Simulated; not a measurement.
# LiMnP3O9: paramagnetic NMR shifts

How far does Mn shift the 7Li, 31P and 17O resonances of LiMnP3O9 at 330 K?

Main program and level: unnamed code; DFT, PBEsol+U, plane-wave PAW, default files (PAW set soft_2), collinear spin, scalar-relativistic.

## Step 1: Set-up

Symmetry: P-6c2, No. 188, hexagonal system. Conventional cell: a = 6.483 Å, b = 6.483 Å, c = 9.845 Å, α = 90.00°, β = 90.00°, γ = 120.00°. Mn has 6 O at 2.22 Å nearest. Nearest to P lie 4 O at 1.50 to 1.60 Å. Nearest to O lie 1 P at 1.50 Å and 1 Mn at 2.22 Å and 1 Li at 2.45 Å. Nearest to O lie 2 P at 1.60 Å. Nearest to Li lie 6 O at 2.45 Å. Farther neighbours and most contacts between anions are not listed.

The cell is a computed entry of the Materials Project; it need not be the form that is stable at ambient conditions. The atoms were relaxed beforehand at this level of theory at fixed cell, with all moments parallel.

## Step 2: The ferromagnetic state

With all Mn moments parallel, the spin density at each nucleus is that of the fully magnetised paramagnet. A Hubbard U holds the open shell closer to the ion than the plain functional does, which changes how much spin reaches the ligands.

input.yaml

```yaml
crystal:
  lattice:
    - [6.4827153578, 0.0, 0.0]
    - [-3.2413576789, 5.6141961854, 0.0]
    - [0.0, 0.0, 9.844751]
  atoms:
    - { symbol: Mn, position: [0.6666666667, 0.3333333333, 0.0], spin: 5.0 }
    - { symbol: Mn, position: [0.6666666667, 0.3333333333, 0.5], spin: 5.0 }
    - { symbol: P, position: [0.3531492729, 0.940829723, 0.25] }
    - { symbol: P, position: [0.5876804502, 0.940829723, 0.75] }
    - { symbol: P, position: [0.5876804502, 0.6468507271, 0.25] }
    - { symbol: P, position: [0.3531492729, 0.4123195498, 0.75] }
    - { symbol: P, position: [0.059170277, 0.6468507271, 0.75] }
    - { symbol: P, position: [0.059170277, 0.4123195498, 0.25] }
    - { symbol: O, position: [0.7024845292, 0.0618148671, 0.6185627247] }
    - { symbol: O, position: [0.1190633247, 0.4352148932, 0.75] }
    - { symbol: O, position: [0.9381851329, 0.2975154708, 0.3814372753] }
    - { symbol: O, position: [0.9381851329, 0.2975154708, 0.1185627247] }
    - { symbol: O, position: [0.5647851068, 0.6838484315, 0.75] }
    - { symbol: O, position: [0.3161515685, 0.4352148932, 0.25] }
    - { symbol: O, position: [0.7024845292, 0.0618148671, 0.8814372753] }
    - { symbol: O, position: [0.5647851068, 0.8809366753, 0.25] }
    - { symbol: O, position: [0.9381851329, 0.6406696621, 0.6185627247] }
    - { symbol: O, position: [0.9381851329, 0.6406696621, 0.8814372753] }
    - { symbol: O, position: [0.3161515685, 0.8809366753, 0.75] }
    - { symbol: O, position: [0.7024845292, 0.6406696621, 0.3814372753] }
    - { symbol: O, position: [0.3593303379, 0.0618148671, 0.1185627247] }
    - { symbol: O, position: [0.3593303379, 0.0618148671, 0.3814372753] }
    - { symbol: O, position: [0.3593303379, 0.2975154708, 0.8814372753] }
    - { symbol: O, position: [0.3593303379, 0.2975154708, 0.6185627247] }
    - { symbol: O, position: [0.1190633247, 0.6838484315, 0.25] }
    - { symbol: O, position: [0.7024845292, 0.6406696621, 0.1185627247] }
    - { symbol: Li, position: [0.0, 0.0, 0.0] }
    - { symbol: Li, position: [0.0, 0.0, 0.5] }
magnetization:
  spin_polarized: true
kpoints:
  mp_grid: { grid: [4, 4, 3] }
scf:
  lower_state_search: "off"
  occupations: { method: fermi_dirac, width: 0.02 }
hamiltonian:
  xc: pbesol
  hubbard: [{ species: Mn, l: d, u_eff: 3.9 }]
output:
  efg:
    contact_densities: true
    quadrupole_moments_barn: { Mn: 0.33, O: -0.02558, Li: -0.0401 }
  forces: false
  write_density: true
  write_potential: true
  elf: true
  volumetric_format: npy
```

Launch:

```console
$ dft run input.yaml --threads 4 --pin off --max-ram 16384MiB --backend cpu --events-out ev --progress --plain --runs-dir out
```

Numbers of over 12 decimals in the logs are rounded to 6 here.

The program printed:

```text
[a pick of lines, long numbers rounded; other set-up, energy and force rows are left out]
Functional definition: PBEsol
Crystal: 28 atoms, lattice volume = 358.302 Å³
Basis set: ecut = 420 eV, 7005 PW (Γ)
Symmetry: 12 space group operations
Magnetic group: BNS 188.215 (UNI 1445), of the structure as read, at distance tolerance 7.1e-5 Å
k-points: 8 of 48 (time reversal used)
Functional: x = pbesol(κ = 0.804, μ = 0.123457), c = pbesol(β = 0.046)
SCF iter   1: F=—  HF=-22726.357423 eV  |F-HF|=—  |Δ(HF+E_count)|=         —  Δρ=2.89e-1 (↑7.35e-2 ↓2.89e-1)  dr2=6.04e2  dr2_m=4.32e1  M=1.353 μB ∫|m|=1.648 μB  β_m=0.30  ethr=3.10e-3  ⟨swp⟩=7.0  Hψ=8833  notcnv=0  defer=105
preconditioner: auto → Kerker (q_TF=auto, 2.419 Å⁻¹)  [metal: Δε(μ)=0.010 eV  Ē_g=15.678 eV  σ=0.020 eV  W_gap=0.12  n_scr=96 (ndim 8)  ℏωp=24.3 eV  f_vac=0.053  D(μ)=15.12/eV (n_scr^D=122)]
SCF iter   2: F=—  HF=-22701.569249 eV  |F-HF|=—  |Δ(HF+E_count)|=    2.48e1  Δρ=6.10e-2 (↑6.10e-2 ↓5.43e-2)  dr2=3.60e1  dr2_m=1.74e-1  M=10.000 μB ∫|m|=10.001 μB  β_m=0.30  ethr=3.10e-3  ⟨swp⟩=6.2  Hψ=5829  notcnv=0  defer=329
preconditioner: auto → Resta (q_TF=auto, 2.419 Å⁻¹)  ε∞=3.2  [insulator: Δε(μ)=3.301 eV  Ē_g=16.329 eV  σ=0.020 eV  W_gap=1.00  n_scr=96 (ndim 8)  ℏωp=24.3 eV  f_vac=0.047  D(μ)=0.00/eV (n_scr^D=0)  ε∞_Penn≈3.2]
SCF iter   3: F=—  HF=-22692.775074 eV  |F-HF|=—  |Δ(HF+E_count)|=    8.79e0  Δρ=3.17e-2 (↑2.93e-2 ↓3.17e-2)  dr2=9.67e0  dr2_m=8.99e-2  M=10.000 μB ∫|m|=10.003 μB  β_m=0.30  ethr=3.10e-3  ⟨swp⟩=3.8  Hψ=3942  notcnv=0  defer=373
SCF iter   4: F=—  HF=-22691.102607 eV  |F-HF|=—  |Δ(HF+E_count)|=    1.67e0  Δρ=2.03e-2 (↑1.66e-2 ↓2.03e-2)  dr2=3.21e0  dr2_m=1.20e-1  M=10.000 μB ∫|m|=10.004 μB  β_m=0.47  ethr=3.10e-3  ⟨swp⟩=2.6  Hψ=3753  notcnv=0  defer=382
SCF iter   5: F=—  HF=-22691.007541 eV  |F-HF|=—  |Δ(HF+E_count)|=   9.51e-2  Δρ=7.51e-3 (↑6.28e-3 ↓7.51e-3)  dr2=4.57e-1  dr2_m=3.17e-2  M=10.000 μB ∫|m|=10.010 μB  β_m=0.64  ethr=1.84e-3  ⟨swp⟩=4.1  Hψ=3545  notcnv=0  defer=378
SCF iter   6: F=—  HF=-22691.096111 eV  |F-HF|=—  |Δ(HF+E_count)|=   8.86e-2  Δρ=1.76e-3 (↑1.76e-3 ↓1.38e-3)  dr2=3.18e-2  dr2_m=4.14e-4  M=10.000 μB ∫|m|=10.018 μB  β_m=0.70  ethr=2.62e-4  ⟨swp⟩=4.6  Hψ=3576  notcnv=0  defer=382
SCF iter   7: F=—  HF=-22691.105103 eV  |F-HF|=—  |Δ(HF+E_count)|=   8.99e-3  Δρ=8.09e-4 (↑8.09e-4 ↓7.94e-4)  dr2=9.63e-3  dr2_m=2.25e-5  M=10.000 μB ∫|m|=10.017 μB  β_m=0.69  ethr=1.83e-5  ⟨swp⟩=3.8  Hψ=3276  notcnv=0  defer=381
SCF iter   8: F=—  HF=-22691.109410 eV  |F-HF|=—  |Δ(HF+E_count)|=   4.31e-3  Δρ=2.43e-4 (↑2.43e-4 ↓2.39e-4)  dr2=1.33e-3  dr2_m=2.00e-6  M=10.000 μB ∫|m|=10.016 μB  β_m=0.84  ethr=5.53e-6  ⟨swp⟩=3.1  Hψ=2783  notcnv=0  defer=381
SCF iter   9: F=—  HF=-22691.112173 eV  |F-HF|=—  |Δ(HF+E_count)|=   2.76e-3  Δρ=1.39e-4 (↑1.39e-4 ↓9.43e-5)  dr2=1.28e-4  dr2_m=9.21e-6  M=10.000 μB ∫|m|=10.016 μB  β_m=0.76  ethr=7.67e-7  ⟨swp⟩=3.1  Hψ=3013  notcnv=0  defer=381
SCF iter  10: F=—  HF=-22691.112312 eV  |F-HF|=—  |Δ(HF+E_count)|=   1.39e-4  Δρ=3.64e-5 (↑3.64e-5 ↓3.37e-5)  dr2=1.88e-5  dr2_m=9.79e-8  M=10.000 μB ∫|m|=10.016 μB  β_m=0.79  ethr=7.34e-8  ⟨swp⟩=2.8  Hψ=3068  notcnv=0  defer=381
SCF iter  11: F=—  HF=-22691.112297 eV  |F-HF|=—  |Δ(HF+E_count)|=   1.51e-5  Δρ=1.69e-5 (↑1.69e-5 ↓1.09e-5)  dr2=2.67e-6  dr2_m=1.14e-7  M=10.000 μB ∫|m|=10.016 μB  β_m=0.90  ethr=1.08e-8  ⟨swp⟩=2.8  Hψ=3028  notcnv=0  defer=381
SCF iter  12: F=—  HF=-22691.112307 eV  |F-HF|=—  |Δ(HF+E_count)|=   9.58e-6  Δρ=4.26e-6 (↑4.26e-6 ↓2.17e-6)  dr2=1.33e-7  dr2_m=7.87e-9  M=10.000 μB ∫|m|=10.016 μB  β_m=0.95  ethr=1.53e-9  ⟨swp⟩=3.0  Hψ=2981  notcnv=0  defer=381
SCF iter  13: F=-22691.112307 eV  HF=-22691.112307 eV  |F-HF|=1.12e-8  |Δ(HF+E_count)|=   4.13e-7  Δρ=2.07e-6 (↑2.07e-6 ↓1.20e-6)  dr2=2.45e-8  dr2_m=1.39e-9  M=10.000 μB ∫|m|=10.016 μB  ethr=5.75e-11  ⟨swp⟩=16.6  Hψ=11516  notcnv=0
SCF 1 converged in 13 iterations: F = -22691.112307 eV  dr2 = 2.45e-8
SCF converged after 13 iterations
Magnetization: 10.0000 μB (92.0000 up, 82.0000 down)
Absolute magnetization: 10.0164 μB (∫|ρ↑−ρ↓|, with the PAW one-centre terms)
Per-site moments (μB) at R_I (Å): [(4.315860, 0.915271), (4.315860, 0.915271), (0.00320153, 0.620079), (0.00320153, 0.620079), (0.00320153, 0.620079), (0.00320153, 0.620079), (0.00320153, 0.620079), (0.00320153, 0.620079), (0.011267, 0.620079), (0.00211612, 0.658724), (0.011267, 0.620079), (0.011267, 0.620079), (0.00211612, 0.658724), (0.00211612, 0.658724), (0.011267, 0.620079), (0.00211612, 0.658724), (0.011267, 0.620079), (0.011267, 0.620079), (0.00211612, 0.658724), (0.011267, 0.620079), (0.011267, 0.620079), (0.011267, 0.620079), (0.011267, 0.620079), (0.011267, 0.620079), (0.00211612, 0.658724), (0.011267, 0.620079), (0.000627041, 1.011743), (0.000627041, 1.011743)]
Free energy (F): -22691.112307 eV
Fermi energy:    5.870642 eV
--- PAW observables at the nuclei: V_zz in 10²¹ V/m², potentials from the cell's mean, atoms counted from 1 ---
  atom   1  Mn V_zz =    +0.970938   η = 0.0000   by run symmetry: allowed   C_q = +7.7475 MHz
            electrostatic potential = -3024.472107 V   contact ρ = 87570.474927 e/Å³   contact ρ_s (e/Å³): all electrons -5.104316, valence +4.969227
[...]
electrostatic potential = -617.559202 V   contact ρ = 2141.106992 e/Å³   contact ρ_s (e/Å³): all electrons +0.074797, valence +0.076560
  atom  11  O  V_zz =    +8.473899   η = 0.5920   by run symmetry: allowed   C_q = -5.2413 MHz
            electrostatic potential = -619.170230 V   contact ρ = 2143.260182 e/Å³   contact ρ_s (e/Å³): all electrons +0.346203, valence +0.359139
  atom  12  O  V_zz =    +8.473899   η = 0.5920   by run symmetry: allowed   C_q = -5.2413 MHz
            electrostatic potential = -619.170230 V   contact ρ = 2143.260182 e/Å³   contact ρ_s (e/Å³): all electrons +0.346203, valence +0.359139
  atom  13  O  V_zz =   +13.794629   η = 0.4087   by run symmetry: allowed   C_q = -8.5323 MHz
            electrostatic potential = -617.559202 V   contact ρ = 2141.106992 e/Å³   contact ρ_s (e/Å³): all electrons +0.074797, valence +0.076560
  atom  14  O  V_zz =   +13.794629   η = 0.4087   by run symmetry: allowed   C_q = -8.5323 MHz
            electrostatic potential = -617.559202 V   contact ρ = 2141.106992 e/Å³   contact ρ_s (e/Å³): all electrons +0.074797, valence +0.076560
  atom  15  O  V_zz =    +8.473899   η = 0.5920   by run symmetry: allowed   C_q = -5.2413 MHz
            electrostatic potential = -619.170230 V   contact ρ = 2143.260182 e/Å³   contact ρ_s (e/Å³): all electrons +0.346203, valence +0.359139
  atom  16  O  V_zz =   +13.794629   η = 0.4087   by run symmetry: allowed   C_q = -8.5323 MHz
            electrostatic potential = -617.559202 V   contact ρ = 2141.106992 e/Å³   contact ρ_s (e/Å³): all electrons +0.074797, valence +0.076560
  atom  17  O  V_zz =    +8.473899   η = 0.5920   by run symmetry: allowed   C_q = -5.2413 MHz
            electrostatic potential = -619.170230 V   contact ρ = 2143.260182 e/Å³   contact ρ_s (e/Å³): all electrons +0.346203, valence +0.359139
  atom  18  O  V_zz =    +8.473899   η = 0.5920   by run symmetry: allowed   C_q = -5.2413 MHz
            electrostatic potential = -619.170230 V   contact ρ = 2143.260182 e/Å³   contact ρ_s (e/Å³): all electrons +0.346203, valence +0.359139
  atom  19  O  V_zz =   +13.794629   η = 0.4087   by run symmetry: allowed   C_q = -8.5323 MHz
            electrostatic potential = -617.559202 V   contact ρ = 2141.106992 e/Å³   contact ρ_s (e/Å³): all electrons +0.074797, valence +0.076560
  atom  20  O  V_zz =    +8.473899   η = 0.5920   by run symmetry: allowed   C_q = -5.2413 MHz
            electrostatic potential = -619.170230 V   contact ρ = 2143.260182 e/Å³   contact ρ_s (e/Å³): all electrons +0.346203, valence +0.359139
  atom  21  O  V_zz =    +8.473899   η = 0.5920   by run symmetry: allowed   C_q = -5.2413 MHz
            electrostatic potential = -619.170230 V   contact ρ = 2143.260182 e/Å³   contact ρ_s (e/Å³): all electrons +0.346203, valence +0.359139
  atom  22  O  V_zz =    +8.473899   η = 0.5920   by run symmetry: allowed   C_q = -5.2413 MHz
            electrostatic potential = -619.170230 V   contact ρ = 2143.260182 e/Å³   contact ρ_s (e/Å³): all electrons +0.346203, valence +0.359139
  atom  23  O  V_zz =    +8.473899   η = 0.5920   by run symmetry: allowed   C_q = -5.2413 MHz
            electrostatic potential = -619.170230 V   contact ρ = 2143.260182 e/Å³   contact ρ_s (e/Å³): all electrons +0.346203, valence +0.359139
  atom  24  O  V_zz =    +8.473899   η = 0.5920   by run symmetry: allowed   C_q = -5.2413 MHz
            electrostatic potential = -619.170230 V   contact ρ = 2143.260182 e/Å³   contact ρ_s (e/Å³): all electrons +0.346203, valence +0.359139
  atom  25  O  V_zz =   +13.794629   η = 0.4087   by run symmetry: allowed   C_q = -8.5323 MHz
            electrostatic potential = -617.559202 V   contact ρ = 2141.106992 e/Å³   contact ρ_s (e/Å³): all electrons +0.074797, valence +0.076560
  atom  26  O  V_zz =    +8.473899   η = 0.5920   by run symmetry: allowed   C_q = -5.2413 MHz
            electrostatic potential = -619.170230 V   contact ρ = 2143.260182 e/Å³   contact ρ_s (e/Å³): all electrons +0.346203, valence +0.359139
  atom  27  Li V_zz =    +0.080005   η = 0.0000   by run symmetry: allowed   C_q = -0.0776 MHz
            electrostatic potential = -165.810503 V   contact ρ = 92.668232 e/Å³   contact ρ_s (e/Å³): all electrons +0.002622, valence +0.002451
  atom  28  Li V_zz =    +0.080005   η = 0.0000   by run symmetry: allowed   C_q = -0.0776 MHz
            electrostatic potential = -165.810503 V   contact ρ = 92.668232 e/Å³   contact ρ_s (e/Å³): all electrons +0.002622, valence +0.002451
--- Band table (eV; the first three rows and the last of 16) ---
  k-point 0 ↑: bands = ["-75.5876", "-75.5876", "-44.4893", "-44.4893", "-44.4518", "-44.4518", "-44.4518", "-44.4518", "-40.0229", "-40.0229", "-18.6924", "-18.6732", "-17.0175", "-17.0175", "-17.0128", "-17.0128", "-15.3345", "-15.3345", "-15.2969", "-15.2969", "-14.9426", "-14.8126", "-14.5350", "-14.3310", "-14.3310", "-14.3269", "-14.2769", "-14.2769", "-7.1002", "-7.1002", "-7.0167", "-7.0167", "-5.3873", "-5.3 [...]
  k-point 1 ↑: bands = ["-75.5876", "-75.5876", "-44.4893", "-44.4893", "-44.4518", "-44.4518", "-44.4518", "-44.4518", "-40.0229", "-40.0229", "-18.6876", "-18.6780", "-17.0163", "-17.0163", "-17.0139", "-17.0139", "-15.3255", "-15.3255", "-15.3067", "-15.3067", "-14.9193", "-14.8584", "-14.4699", "-14.3699", "-14.3170", "-14.3170", "-14.2900", "-14.2900", "-7.0796", "-7.0796", "-7.0378", "-7.0378", "-5.3788", "-5.3 [...]
  k-point 2 ↑: bands = ["-75.5876", "-75.5876", "-44.4893", "-44.4893", "-44.4518", "-44.4518", "-44.4518", "-44.4518", "-40.0229", "-40.0229", "-18.6616", "-18.6479", "-17.0932", "-17.0755", "-17.0399", "-17.0355", "-15.3221", "-15.2837", "-15.2565", "-15.2512", "-14.9033", "-14.8361", "-14.5109", "-14.3473", "-14.3457", "-14.3095", "-14.2861", "-14.2794", "-7.1524", "-7.1082", "-7.0993", "-7.0481", "-5.3277", "-5.3 [...]
  k-point 7 ↓: bands = ["-70.5287", "-70.5287", "-40.0221", "-40.0221", "-39.5245", "-39.5244", "-39.4743", "-39.4743", "-39.4743", "-39.4743", "-18.6165", "-18.6113", "-17.1232", "-17.1092", "-17.0736", "-17.0638", "-15.2591", "-15.2249", "-15.1859", "-15.1709", "-14.8486", "-14.8286", "-14.3912", "-14.3092", "-14.3033", "-14.2937", "-14.2620", "-14.2508", "-7.1617", "-7.1230", "-7.1122", "-7.0641", "-5.2513", "-5.2 [...]
Occupation matrices written to <dir>
```

Run time: 22 s. Hardware: 4 threads of Intel Xeon Platinum 8375C at 2.90GHz (Ice Lake), shared host; peak memory 1.5 GiB.

The cell holds 10.00 μB on 2 Mn, so S = 2.50. The contact field is B = (2μ₀/3) μB ρ_s, 7.769 T for 1 e/Å³, and A_iso = γB/(2πS) sums over all ions. The valence part leaves out the polarisation of the shells that the files keep in the core (H has none; for Li and Na most or all inner electrons count as valence):

| site | atom | atoms in cell | links to Mn | field (T) | valence part (T) | A_iso (MHz) |
| --- | --- | --- | --- | --- | --- | --- |
| Li | 27 | 2 | 3 Mn through links of 106° (6) | 0.0204 | 0.0190 | 0.135 |
| P | 3 | 6 | 2 Mn through links of 130° (2) | 1.75 | 1.71 | 12.0 |
| O(1) | 9 | 12 | bonded to 1 Mn at 2.22 Å | 2.69 | 2.79 | -6.21 |
| O(2) | 10 | 6 | no Mn within 3.2 Å | 0.581 | 0.595 | -1.34 |

Spin density in the ac plane at fractional y = 0.298, with atoms of Mn and O within 0.2 Å of it.

Ten even steps from '_' (0.0 e/Å³) to '@' (5.3 e/Å³), each cell a mean:
```
____________________::****..________
______________________....__________
____________________________________
____________________________________
____________________________________
____________________________________
____________________________________
____________________________________
____________________________________
____________________________________
____________________..::::..________
____________________--@@@@::________
____________________::****..________
______________________....__________
____________________________________
____________________________________
____________________________________
____________________________________
____________________________________
____________________________________
____________________________________
____________________________________
____________________..::::..________
____________________--@@@@::________
```
Columns run along a (6.5 Å), rows up along c (9.8 Å). Atoms in or near the plane, at fractional coordinates: Mn at (0.67, 0.00), Mn at (0.67, 0.50), O at (0.94, 0.38), O at (0.94, 0.12), O at (0.36, 0.88), O at (0.36, 0.62).

[end of part 1 of 2]

[Logs are printed without paths, hosts, clocks, repeated set-up lines and the standing remarks that a program may print on its own settings, such as how far it seeks lower states.]

[Hosts, paths, dates, database ids (printed as entryN), source tags and the programs' standing remarks are cut or masked in the printed files.]
